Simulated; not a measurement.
A self-consistent single point of Ni₃Si (P1, 4 atoms in the cell) with the unnamed code.

Method of the run: PBE (plane waves, PAW; the unnamed code).

The change in words: atoms moved at random. Reference geometry:
```yaml
crystal:
  lattice:
    - [3.59670, 0.00000, 0.00000]
    - [0.00000, 3.59670, 0.00000]
    - [0.00000, 0.00000, 3.59670]
  atoms:
    - { symbol: Si, position: [0.00000, 0.00000, 0.00000] }
    - { symbol: Ni, position: [0.00000, 0.50000, 0.50000] }
    - { symbol: Ni, position: [0.50000, 0.00000, 0.50000] }
    - { symbol: Ni, position: [0.50000, 0.50000, 0.00000] }
```

Reference input (self-consistent single point, DFT, PBE, plane waves, default PAW files): basis.ecutwfc = 420 eV; kpoints.mp_grid.grid = 7 7 7; hamiltonian.xc = pbe; hamiltonian.pseudopotentials = {kind: paw} (the program's default PAW files); scf.occupations.method = gaussian; scf.occupations.width = 0.272 eV. This run's input differs from it in these lines:

Input for the unnamed code:
```diff
@@ -6,6 +6,6 @@
   atoms:
-    - { symbol: Si, position: [0.00000000, 0.00000000, 0.00000000] }
-    - { symbol: Ni, position: [0.00000000, 0.50000000, 0.50000000] }
-    - { symbol: Ni, position: [0.50000000, 0.00000000, 0.50000000] }
-    - { symbol: Ni, position: [0.50000000, 0.50000000, 0.00000000] }
+    - { symbol: Si, position: [-0.00040000, 0.01223800, -0.00821900] }
+    - { symbol: Ni, position: [0.00609700, 0.49850000, 0.50633700] }
+    - { symbol: Ni, position: [0.48977100, -0.00224100, 0.50988400] }
+    - { symbol: Ni, position: [0.50453200, 0.49150300, -0.00800200] }
 basis:
```

Log, with long lists cut:

```
SCF iter   1: F=—  HF=-18156.646355 eV  |F-HF|=—  |Δ(HF+E_count)|=         —  Δρ=2.68e-3  dr2=3.72e-3  ethr=1.77e-3  ⟨swp⟩=4.8  Hψ=20446  notcnv=0
all-band conjugate gradients solve this SCF's bands
preconditioner: auto → Kerker (q_TF=auto, 2.830 Å⁻¹)
SCF iter   2: F=—  HF=-18156.646712 eV  |F-HF|=—  |Δ(HF+E_count)|=   3.58e-4  Δρ=1.50e-3  dr2=1.27e-3  ethr=6.42e-6  ⟨swp⟩=2.1  Hψ=12059  notcnv=0
SCF iter   3: F=—  HF=-18156.646540 eV  |F-HF|=—  |Δ(HF+E_count)|=   1.72e-4  Δρ=8.97e-4  dr2=3.44e-4  ethr=2.19e-6  ⟨swp⟩=2.4  Hψ=8467  notcnv=0
SCF iter   4: F=—  HF=-18156.646482 eV  |F-HF|=—  |Δ(HF+E_count)|=   5.77e-5  Δρ=3.24e-4  dr2=6.06e-5  ethr=5.94e-7  ⟨swp⟩=1.3  Hψ=6624  notcnv=0
SCF iter   5: F=—  HF=-18156.646466 eV  |F-HF|=—  |Δ(HF+E_count)|=   1.69e-5  Δρ=8.22e-5  dr2=2.88e-6  ethr=1.04e-7  ⟨swp⟩=2.0  Hψ=7256  notcnv=0
SCF iter   6: F=—  HF=-18156.646465 eV  |F-HF|=—  |Δ(HF+E_count)|=   2.10e-7  Δρ=2.39e-5  dr2=2.90e-7  ethr=4.96e-9  ⟨swp⟩=2.1  Hψ=7913  notcnv=0
SCF iter   7: F=-18156.646465 eV  HF=-18156.646465 eV  |F-HF|=7.63e-8  |Δ(HF+E_count)|=   4.54e-8  Δρ=1.45e-5  dr2=8.03e-8  ethr=1.72e-10  ⟨swp⟩=6.7  Hψ=27033  notcnv=0
SCF 1 converged in 7 iterations: F = -18156.646465 eV  dr2 = 8.03e-8
Free energy (F): -18156.646465 eV
Internal energy: -18156.568865 eV  (E = F + TS)
E sigma→0 (E₀):  -18156.607665 eV
Entropy (-TS):   -0.077600 eV (-19.400 meV/atom)
Fermi energy:    15.971786 eV
--- Forces (eV/Å), atoms counted from 1 ---
  atom   1  Si    -0.03277053    -0.19746966     0.19509694
  atom   2  Ni    -0.30424489     0.08252336    -0.34149184
  atom   3  Ni     0.31389024    -0.10580726    -0.40937105
  atom   4  Ni     0.02312064     0.22073594     0.55578708
--- Stress (GPa, compression-positive) ---
      -12.836824      -0.049528      -0.080828
       -0.049529     -12.679942      -0.021557
       -0.080829      -0.021557     -12.912491
  P = ⅓ Tr σ = -12.8098 GPa (-128.098 kbar)
  The stress holds the Pulay correction. Without it, at fixed plane waves, as pw.x and ABINIT print it: P = -12.8547 GPa
```

The run converged in 7 iterations. Against the reference run the free energy rises by 9.6 meV/atom, the pressure goes from -13.46 to -12.81 GPa and the largest force goes from 0.000 to 0.598 eV/Å.

The starting cell has typed, rounded lattice constants, without a prior relaxation at this level. Its lattice was rescaled by a random factor within 2.5 % of one. For this run, on top of that: atoms moved at random. Spin polarisation is off. With a pressure of about -13 GPa the cell is away from its equilibrium volume at this level. The unnamed code's pressure includes its estimate of the finite-basis (Pulay) stress.
